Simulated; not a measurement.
# LiFeP3O9: paramagnetic NMR shifts

Aim: the shifts that the unpaired electrons of Fe give to the NMR lines of 7Li, 31P and 17O in LiFeP3O9 at 320 K.

Calculated with an electronic-structure code; DFT, PBEsol+U, plane-wave PAW, default files (PAW set soft_2), collinear spin, scalar-relativistic.

## (1) The structure

The cell holds 28 atoms: 2 Fe, 6 P, 18 O and 2 Li. Its edges and angles: a = 6.589 Å, b = 6.826 Å, c = 7.390 Å, α = 80.4°, β = 86.6°, γ = 87.9°.

The cell is a computed entry of the Materials Project; it need not be the form that is stable at ambient conditions. The atoms were relaxed beforehand at this level of theory at fixed cell, with all moments parallel.

## (2) Saturated spin state

With all Fe moments parallel, the spin density at each nucleus is that of the fully magnetised paramagnet. A Hubbard U holds the open shell closer to the ion than the plain functional does, which changes how much spin reaches the ligands.

Input file input.yaml:

```yaml
crystal:
  lattice:
    - [6.588949, 0.0, 0.0]
    - [0.250375, 6.821158, 0.0]
    - [0.442273, 1.221337, 7.274747]
  atoms:
    - { symbol: Fe, position: [0.1593163819, 0.0841303573, 0.1455036419], spin: 4.0 }
    - { symbol: Fe, position: [0.8406836181, 0.9158696427, 0.8544963581], spin: 4.0 }
    - { symbol: P, position: [0.3316414472, 0.8793821225, 0.7825353172] }
    - { symbol: P, position: [0.3516195799, 0.4348370534, 0.807130475] }
    - { symbol: P, position: [0.6483804201, 0.5651629466, 0.192869525] }
    - { symbol: P, position: [0.8586370675, 0.7848796787, 0.4405387253] }
    - { symbol: P, position: [0.6683585528, 0.1206178775, 0.2174646828] }
    - { symbol: P, position: [0.1413629325, 0.2151203213, 0.5594612747] }
    - { symbol: O, position: [0.122894959, 0.2723761102, 0.3548833096] }
    - { symbol: O, position: [0.1820016641, 0.374883369, 0.9516448437] }
    - { symbol: O, position: [0.3229101258, 0.6676515254, 0.7262393193] }
    - { symbol: O, position: [0.0477974826, 0.7976376638, 0.31467428] }
    - { symbol: O, position: [0.877105041, 0.7276238898, 0.6451166904] }
    - { symbol: O, position: [0.7002856102, 0.638227142, 0.3821753135] }
    - { symbol: O, position: [0.8179983359, 0.625116631, 0.0483551563] }
    - { symbol: O, position: [0.2997143898, 0.361772858, 0.6178246865] }
    - { symbol: O, position: [0.4608006657, 0.0642126274, 0.1816816309] }
    - { symbol: O, position: [0.6770898742, 0.3323484746, 0.2737606807] }
    - { symbol: O, position: [0.9522025174, 0.2023623362, 0.68532572] }
    - { symbol: O, position: [0.16001122, 0.9015898976, 0.9266002488] }
    - { symbol: O, position: [0.5662301944, 0.3848080921, 0.846643227] }
    - { symbol: O, position: [0.83998878, 0.0984101024, 0.0733997512] }
    - { symbol: O, position: [0.7351548065, -0.0053427963, 0.4102527759] }
    - { symbol: O, position: [0.5391993343, 0.9357873726, 0.8183183691] }
    - { symbol: O, position: [0.2648451935, 1.0053427963, 0.5897472241] }
    - { symbol: O, position: [0.4337698056, 0.6151919079, 0.153356773] }
    - { symbol: Li, position: [0.8488650117, 0.4361686963, 0.8241114869] }
    - { symbol: Li, position: [0.1511349883, 0.5638313037, 0.1758885131] }
magnetization:
  spin_polarized: true
kpoints:
  mp_grid: { grid: [3, 3, 3] }
scf:
  lower_state_search: "off"
  occupations: { method: fermi_dirac, width: 0.02 }
hamiltonian:
  xc: pbesol
  hubbard: [{ species: Fe, l: d, u_eff: 4 }]
output:
  efg:
    contact_densities: true
    quadrupole_moments_barn: { O: -0.02558, Li: -0.0401 }
  forces: false
  write_density: true
  write_potential: true
  elf: true
  volumetric_format: npy
```

Started as:

```bash
$ dft run input.yaml --threads 4 --pin off --max-ram 16384MiB --backend cpu --events-out ev --progress --plain --runs-dir out
```

Numbers of over 12 decimals in the logs are rounded to 6 here.

Log:

```text
[a pick of lines, long numbers rounded; other set-up, energy and force rows are left out]
Functional definition: PBEsol
Crystal: 28 atoms, lattice volume = 326.958 Å³
Basis set: ecut = 420 eV, 6389 PW (Γ)
Symmetry: 2 space group operations
Magnetic group: BNS 2.4 (UNI 4), of the structure as read, at distance tolerance 6.9e-5 Å
k-points: 14 of 27
Functional: x = pbesol(κ = 0.804, μ = 0.123457), c = pbesol(β = 0.046)
SCF iter   1: F=—  HF=-23890.910606 eV  |F-HF|=—  |Δ(HF+E_count)|=         —  Δρ=2.86e-1 (↑7.80e-2 ↓2.86e-1)  dr2=5.69e2  dr2_m=3.90e1  M=0.176 μB ∫|m|=0.476 μB  β_m=0.30  ethr=3.10e-3  ⟨swp⟩=7.2  Hψ=15705  notcnv=0  defer=200
preconditioner: auto → Kerker (q_TF=auto, 2.461 Å⁻¹)  [metal: Δε(μ)=0.028 eV  Ē_g=16.219 eV  σ=0.020 eV  W_gap=0.34  n_scr=84 (ndim 8)  ℏωp=25.6 eV  f_vac=0.037  D(μ)=13.99/eV (n_scr^D=112)]
SCF iter   2: F=—  HF=-23858.047581 eV  |F-HF|=—  |Δ(HF+E_count)|=    3.29e1  Δρ=6.54e-2 (↑6.54e-2 ↓6.51e-2)  dr2=3.70e1  dr2_m=2.82e-1  M=8.000 μB ∫|m|=8.029 μB  β_m=0.30  ethr=3.10e-3  ⟨swp⟩=4.7  Hψ=9594  notcnv=0  defer=658
preconditioner: auto → Resta (q_TF=auto, 2.461 Å⁻¹)  ε∞=3.6  [insulator: Δε(μ)=0.053 eV  Ē_g=15.826 eV  σ=0.020 eV  W_gap=0.58  n_scr=84 (ndim 8)  ℏωp=25.3 eV  f_vac=0.029  D(μ)=11.37/eV (n_scr^D=86)  ε∞_Penn≈3.6]
SCF iter   3: F=—  HF=-23848.951194 eV  |F-HF|=—  |Δ(HF+E_count)|=    9.10e0  Δρ=3.89e-2 (↑3.13e-2 ↓3.89e-2)  dr2=1.04e1  dr2_m=3.04e-1  M=8.000 μB ∫|m|=8.019 μB  β_m=0.30  ethr=3.10e-3  ⟨swp⟩=3.9  Hψ=6817  notcnv=0  defer=675
SCF iter   4: F=—  HF=-23847.812709 eV  |F-HF|=—  |Δ(HF+E_count)|=    1.14e0  Δρ=3.23e-2 (↑1.76e-2 ↓3.23e-2)  dr2=4.09e0  dr2_m=5.36e-1  M=8.000 μB ∫|m|=8.027 μB  β_m=0.53  ethr=3.10e-3  ⟨swp⟩=2.6  Hψ=6580  notcnv=0  defer=675
SCF iter   5: F=—  HF=-23849.140117 eV  |F-HF|=—  |Δ(HF+E_count)|=    1.33e0  Δρ=1.22e-2 (↑7.46e-3 ↓1.22e-2)  dr2=7.72e-1  dr2_m=6.17e-2  M=8.000 μB ∫|m|=8.036 μB  β_m=0.64  ethr=2.33e-3  ⟨swp⟩=3.8  Hψ=4567  notcnv=0  defer=671
SCF iter   6: F=—  HF=-23849.334181 eV  |F-HF|=—  |Δ(HF+E_count)|=   1.94e-1  Δρ=3.07e-3 (↑2.16e-3 ↓3.07e-3)  dr2=7.41e-2  dr2_m=4.02e-3  M=8.000 μB ∫|m|=8.036 μB  β_m=0.77  ethr=4.39e-4  ⟨swp⟩=4.4  Hψ=6866  notcnv=0  defer=670
SCF iter   7: F=—  HF=-23849.345913 eV  |F-HF|=—  |Δ(HF+E_count)|=   1.17e-2  Δρ=2.15e-3 (↑1.84e-3 ↓2.15e-3)  dr2=3.67e-2  dr2_m=1.19e-3  M=8.000 μB ∫|m|=8.036 μB  β_m=0.69  ethr=4.21e-5  ⟨swp⟩=3.5  Hψ=5853  notcnv=0  defer=670
SCF iter   8: F=—  HF=-23849.342324 eV  |F-HF|=—  |Δ(HF+E_count)|=   3.59e-3  Δρ=8.84e-4 (↑3.64e-4 ↓8.84e-4)  dr2=2.80e-3  dr2_m=5.48e-4  M=8.000 μB ∫|m|=8.035 μB  β_m=0.84  ethr=2.09e-5  ⟨swp⟩=3.1  Hψ=5544  notcnv=0  defer=670
SCF iter   9: F=—  HF=-23849.346788 eV  |F-HF|=—  |Δ(HF+E_count)|=   4.46e-3  Δρ=3.95e-4 (↑2.50e-4 ↓3.95e-4)  dr2=8.92e-4  dr2_m=7.39e-5  M=8.000 μB ∫|m|=8.035 μB  β_m=0.88  ethr=1.59e-6  ⟨swp⟩=2.9  Hψ=5652  notcnv=0  defer=670
SCF iter  10: F=—  HF=-23849.347512 eV  |F-HF|=—  |Δ(HF+E_count)|=   7.24e-4  Δρ=3.43e-4 (↑1.87e-4 ↓3.43e-4)  dr2=3.19e-4  dr2_m=8.08e-5  M=8.000 μB ∫|m|=8.035 μB  β_m=0.94  ethr=5.07e-7  ⟨swp⟩=2.5  Hψ=5729  notcnv=0  defer=670
[...]
SCF iter  26: F=—  HF=-23849.355615 eV  |F-HF|=—  |Δ(HF+E_count)|=   2.96e-5  Δρ=2.26e-5 (↑5.76e-6 ↓2.26e-5)  dr2=7.34e-7  dr2_m=3.65e-7  M=8.000 μB ∫|m|=8.032 μB  β_m=0.99  ethr=3.93e-9  ⟨swp⟩=3.5  Hψ=6740  notcnv=0  defer=670
SCF iter  27: F=—  HF=-23849.355629 eV  |F-HF|=—  |Δ(HF+E_count)|=   1.41e-5  Δρ=1.91e-5 (↑1.27e-5 ↓1.91e-5)  dr2=1.38e-6  dr2_m=2.01e-7  M=8.000 μB ∫|m|=8.032 μB  β_m=1.00  ethr=4.17e-10  ⟨swp⟩=4.0  Hψ=7910  notcnv=0  defer=670
SCF iter  28: F=—  HF=-23849.355621 eV  |F-HF|=—  |Δ(HF+E_count)|=   8.44e-6  Δρ=5.61e-5 (↑1.13e-5 ↓5.61e-5)  dr2=3.46e-6  dr2_m=2.26e-6  M=8.000 μB ∫|m|=8.032 μB  β_m=1.00  ethr=4.17e-10  ⟨swp⟩=3.7  Hψ=7746  notcnv=0  defer=670  recentre
SCF iter  29: F=—  HF=-23849.355633 eV  |F-HF|=—  |Δ(HF+E_count)|=   1.26e-5  Δρ=2.16e-5 (↑1.13e-5 ↓2.16e-5)  dr2=1.18e-6  dr2_m=3.01e-7  M=8.000 μB ∫|m|=8.032 μB  β_m=1.00  ethr=4.17e-10  ⟨swp⟩=3.2  Hψ=6816  notcnv=0  defer=670
SCF iter  30: F=—  HF=-23849.355640 eV  |F-HF|=—  |Δ(HF+E_count)|=   6.67e-6  Δρ=2.26e-5 (↑2.05e-5 ↓2.26e-5)  dr2=3.58e-6  dr2_m=1.30e-7  M=8.000 μB ∫|m|=8.032 μB  β_m=0.77  ethr=4.17e-10  ⟨swp⟩=3.2  Hψ=6877  notcnv=0  defer=670
SCF iter  31: F=—  HF=-23849.355643 eV  |F-HF|=—  |Δ(HF+E_count)|=   3.32e-6  Δρ=9.86e-6 (↑7.30e-6 ↓9.86e-6)  dr2=4.82e-7  dr2_m=4.67e-8  M=8.000 μB ∫|m|=8.033 μB  β_m=0.75  ethr=4.17e-10  ⟨swp⟩=3.4  Hψ=7114  notcnv=0  defer=670
SCF iter  32: F=—  HF=-23849.355645 eV  |F-HF|=—  |Δ(HF+E_count)|=   1.60e-6  Δρ=7.76e-6 (↑3.23e-6 ↓7.76e-6)  dr2=1.69e-7  dr2_m=4.02e-8  M=8.000 μB ∫|m|=8.033 μB  β_m=0.87  ethr=2.74e-10  ⟨swp⟩=3.5  Hψ=6726  notcnv=0  defer=670
SCF iter  33: F=—  HF=-23849.355646 eV  |F-HF|=—  |Δ(HF+E_count)|=   5.23e-7  Δρ=6.41e-6 (↑3.63e-6 ↓6.41e-6)  dr2=1.56e-7  dr2_m=2.20e-8  M=8.000 μB ∫|m|=8.033 μB  β_m=0.94  ethr=5.68e-11  ⟨swp⟩=17.6  Hψ=20878  notcnv=0
SCF iter  34: F=—  HF=-23849.355646 eV  |F-HF|=—  |Δ(HF+E_count)|=   4.52e-7  Δρ=4.71e-6 (↑3.98e-6 ↓4.71e-6)  dr2=1.47e-7  dr2_m=5.76e-9  M=8.000 μB ∫|m|=8.033 μB  β_m=0.81  ethr=8.86e-11  ⟨swp⟩=3.0  Hψ=5497  notcnv=0
[...]
electrostatic potential = -619.848783 V   contact ρ = 2143.194363 e/Å³   contact ρ_s (e/Å³): all electrons +0.347658, valence +0.368407
  atom  11  O  V_zz =   +14.019377   η = 0.3226   by run symmetry: allowed   C_q = -8.6713 MHz
            electrostatic potential = -618.389703 V   contact ρ = 2140.710330 e/Å³   contact ρ_s (e/Å³): all electrons +0.046666, valence +0.053380
  atom  12  O  V_zz =    +8.388083   η = 0.4856   by run symmetry: allowed   C_q = -5.1882 MHz
            electrostatic potential = -619.941678 V   contact ρ = 2143.350120 e/Å³   contact ρ_s (e/Å³): all electrons +0.340177, valence +0.358752
  atom  13  O  V_zz =    +9.035011   η = 0.4682   by run symmetry: allowed   C_q = -5.5884 MHz
            electrostatic potential = -619.754824 V   contact ρ = 2142.844623 e/Å³   contact ρ_s (e/Å³): all electrons +0.399108, valence +0.421474
  atom  14  O  V_zz =   +13.600758   η = 0.3004   by run symmetry: allowed   C_q = -8.4124 MHz
            electrostatic potential = -618.454065 V   contact ρ = 2141.380351 e/Å³   contact ρ_s (e/Å³): all electrons +0.043714, valence +0.047748
  atom  15  O  V_zz =    +8.563234   η = 0.3050   by run symmetry: allowed   C_q = -5.2965 MHz
            electrostatic potential = -619.848783 V   contact ρ = 2143.194363 e/Å³   contact ρ_s (e/Å³): all electrons +0.347658, valence +0.368407
  atom  16  O  V_zz =   +13.600758   η = 0.3004   by run symmetry: allowed   C_q = -8.4124 MHz
            electrostatic potential = -618.454065 V   contact ρ = 2141.380351 e/Å³   contact ρ_s (e/Å³): all electrons +0.043714, valence +0.047748
  atom  17  O  V_zz =   +10.102739   η = 0.1284   by run symmetry: allowed   C_q = -6.2488 MHz
            electrostatic potential = -619.868223 V   contact ρ = 2142.272612 e/Å³   contact ρ_s (e/Å³): all electrons +0.528179, valence +0.559659
  atom  18  O  V_zz =   +14.019377   η = 0.3226   by run symmetry: allowed   C_q = -8.6713 MHz
            electrostatic potential = -618.389703 V   contact ρ = 2140.710330 e/Å³   contact ρ_s (e/Å³): all electrons +0.046666, valence +0.053380
  atom  19  O  V_zz =    +8.388083   η = 0.4856   by run symmetry: allowed   C_q = -5.1882 MHz
            electrostatic potential = -619.941678 V   contact ρ = 2143.350120 e/Å³   contact ρ_s (e/Å³): all electrons +0.340177, valence +0.358752
  atom  20  O  V_zz =    +8.595014   η = 0.4523   by run symmetry: allowed   C_q = -5.3162 MHz
            electrostatic potential = -619.377766 V   contact ρ = 2142.841727 e/Å³   contact ρ_s (e/Å³): all electrons +0.687905, valence +0.730900
  atom  21  O  V_zz =    +8.272294   η = 0.0540   by run symmetry: allowed   C_q = -5.1166 MHz
            electrostatic potential = -620.558619 V   contact ρ = 2143.348638 e/Å³   contact ρ_s (e/Å³): all electrons +0.003979, valence +0.005217
  atom  22  O  V_zz =    +8.595014   η = 0.4523   by run symmetry: allowed   C_q = -5.3162 MHz
            electrostatic potential = -619.377766 V   contact ρ = 2142.841727 e/Å³   contact ρ_s (e/Å³): all electrons +0.687905, valence +0.730900
  atom  23  O  V_zz =   +12.864567   η = 0.5145   by run symmetry: allowed   C_q = -7.9570 MHz
            electrostatic potential = -618.413828 V   contact ρ = 2141.965637 e/Å³   contact ρ_s (e/Å³): all electrons +0.021239, valence +0.025843
  atom  24  O  V_zz =   +10.102739   η = 0.1284   by run symmetry: allowed   C_q = -6.2488 MHz
            electrostatic potential = -619.868223 V   contact ρ = 2142.272612 e/Å³   contact ρ_s (e/Å³): all electrons +0.528179, valence +0.559659
  atom  25  O  V_zz =   +12.864567   η = 0.5145   by run symmetry: allowed   C_q = -7.9570 MHz
            electrostatic potential = -618.413828 V   contact ρ = 2141.965637 e/Å³   contact ρ_s (e/Å³): all electrons +0.021239, valence +0.025843
  atom  26  O  V_zz =    +8.272294   η = 0.0540   by run symmetry: allowed   C_q = -5.1166 MHz
            electrostatic potential = -620.558619 V   contact ρ = 2143.348638 e/Å³   contact ρ_s (e/Å³): all electrons +0.003979, valence +0.005217
  atom  27  Li V_zz =    +0.125731   η = 0.3083   by run symmetry: allowed   C_q = -0.1219 MHz
            electrostatic potential = -168.119531 V   contact ρ = 92.854282 e/Å³   contact ρ_s (e/Å³): all electrons -0.000150, valence -0.000153
  atom  28  Li V_zz =    +0.125731   η = 0.3083   by run symmetry: allowed   C_q = -0.1219 MHz
            electrostatic potential = -168.119531 V   contact ρ = 92.854282 e/Å³   contact ρ_s (e/Å³): all electrons -0.000150, valence -0.000153
--- Band table (eV; the first three rows and the last of 28) ---
  k-point 0 ↑: bands = ["-83.0702", "-83.0699", "-50.3306", "-50.3282", "-48.7557", "-48.7557", "-48.6316", "-48.6316", "-37.9362", "-37.9356", "-17.8164", "-17.7028", "-16.3657", "-16.3506", "-16.3002", "-16.2392", "-14.6515", "-14.5663", "-14.3957", "-14.3724", "-14.2291", "-14.0716", "-13.9720", "-13.8762", "-13.7121", "-13.6272", "-13.3723", "-13.3571", "-6.7801", "-6.7414", "-6.0829", "-6.0360", "-3.5519", "-3.4 [...]
  k-point 1 ↑: bands = ["-83.0702", "-83.0699", "-50.3306", "-50.3282", "-48.7557", "-48.7557", "-48.6316", "-48.6316", "-37.9362", "-37.9356", "-17.7919", "-17.7246", "-16.3773", "-16.3385", "-16.2931", "-16.2535", "-14.6675", "-14.5684", "-14.4029", "-14.3936", "-14.1985", "-14.0571", "-13.9657", "-13.8859", "-13.6911", "-13.6340", "-13.3715", "-13.3557", "-6.7685", "-6.7487", "-6.1015", "-6.0722", "-3.4860", "-3.3 [...]
  k-point 2 ↑: bands = ["-83.0702", "-83.0699", "-50.3306", "-50.3282", "-48.7557", "-48.7557", "-48.6316", "-48.6316", "-37.9361", "-37.9355", "-17.6429", "-17.5360", "-17.0836", "-17.0035", "-15.5362", "-15.5132", "-14.9187", "-14.8690", "-14.3605", "-14.3372", "-14.1580", "-14.0593", "-13.9681", "-13.8809", "-13.7039", "-13.6389", "-13.3761", "-13.3560", "-7.2925", "-7.2612", "-5.2072", "-5.1453", "-4.0396", "-3.9 [...]
  k-point 13 ↓: bands = ["-78.8147", "-78.8146", "-45.4833", "-45.4800", "-44.8955", "-44.8955", "-44.8528", "-44.8528", "-37.9361", "-37.9355", "-17.5966", "-17.5423", "-17.0341", "-17.0178", "-15.5476", "-15.4701", "-14.9091", "-14.8358", "-14.3305", "-14.2571", "-14.0987", "-14.0385", "-13.9030", "-13.8435", "-13.6283", "-13.6142", "-13.3494", "-13.3168", "-7.3103", "-7.2469", "-5.1350", "-5.1047", "-3.9526", "-3. [...]
Occupation matrices written to <dir>
[key lines of the parts left out:]
SCF converged after 35 iterations
Magnetization: 8.0000 μB (92.0000 up, 84.0000 down)
Free energy (F): -23849.355646 eV
Fermi energy:    6.741581 eV
```

Wall time 1.7 min (4 threads of Arm Neoverse V1, shared host); peak memory 1.8 GiB; 6.4 min of CPU time.

The cell holds 8.00 μB on 2 Fe, so S = 2.00. The contact field is B = (2μ₀/3) μB ρ_s, 7.769 T for 1 e/Å³, and A_iso = γB/(2πS) sums over all ions. The valence part leaves out the polarisation of the shells that the files keep in the core (H has none; for Li and Na most or all inner electrons count as valence):

| site | atom | atoms in cell | links to Fe | field (T) | valence part (T) | A_iso (MHz) |
| --- | --- | --- | --- | --- | --- | --- |
| Li | 27 | 2 | 3 Fe through links of 95 to 99° (2) and 105 to 107° (2) | -0.00117 | -0.00119 | -0.00967 |
| P(1) | 3 | 2 | 3 Fe through links of 121 to 127° (2) and 160° (1) | 2.82 | 2.76 | 24.3 |
| P(2) | 4 | 2 | 1 Fe through links of 127° (1) | 0.380 | 0.375 | 3.28 |
| P(3) | 6 | 2 | 2 Fe through links of 124 to 128° (2) | 0.792 | 0.781 | 6.83 |
| O(1) | 9 | 2 | bonded to 1 Fe at 2.17 Å | 3.10 | 3.27 | -8.95 |
| O(2) | 10 | 2 | bonded to 1 Fe at 2.25 Å | 2.70 | 2.86 | -7.80 |
| O(3) | 11 | 2 | no Fe within 3.2 Å | 0.363 | 0.415 | -1.05 |
| O(4) | 12 | 2 | bonded to 1 Fe at 2.26 Å | 2.64 | 2.79 | -7.63 |
| O(5) | 14 | 2 | no Fe within 3.2 Å | 0.340 | 0.371 | -0.981 |
| O(6) | 17 | 2 | bonded to 1 Fe at 2.02 Å | 4.10 | 4.35 | -11.8 |
| O(7) | 20 | 2 | bonded to 2 Fe at 2.20 Å | 5.34 | 5.68 | -15.4 |
| O(8) | 21 | 2 | no Fe within 3.2 Å | 0.0309 | 0.0405 | -0.0892 |
| O(9) | 23 | 2 | no Fe within 3.2 Å | 0.165 | 0.201 | -0.476 |

Spin density in the bc plane at fractional x = 0.141, with atoms of Fe and P and O and Li within 0.2 Å of it.

Ten even steps from '0' (0.0 e/Å³) to '9' (5.5 e/Å³), each cell a mean:
```
0000000000000000000
0000000000000000000
0000000000000000000
0000000000000000000
0000000000000000000
0000000000000000000
0000000000000000000
0000000000000000000
0000000000000000000
0000000000000000000
0000000000000000000
0000000000000000000
0000000000000000000
0000000000000000000
0000000000000000000
1220000000000000000
3971000000000000000
1761000000000000000
0110000000000000000
0000000000000000000
```
Columns run along b (6.8 Å), rows up along c (7.4 Å). Atoms in or near the plane, at fractional coordinates: Fe at (0.08, 0.15), P at (0.22, 0.56), O at (0.27, 0.35), O at (0.90, 0.93), Li at (0.56, 0.18).

[end of part 1 of 2]

[Logs are printed without paths, hosts, clocks, repeated set-up lines and the standing remarks that a program may print on its own settings, such as how far it seeks lower states.]

[Hosts, paths, dates, database ids (printed as entryN), source tags and the programs' standing remarks are cut or masked in the printed files.]
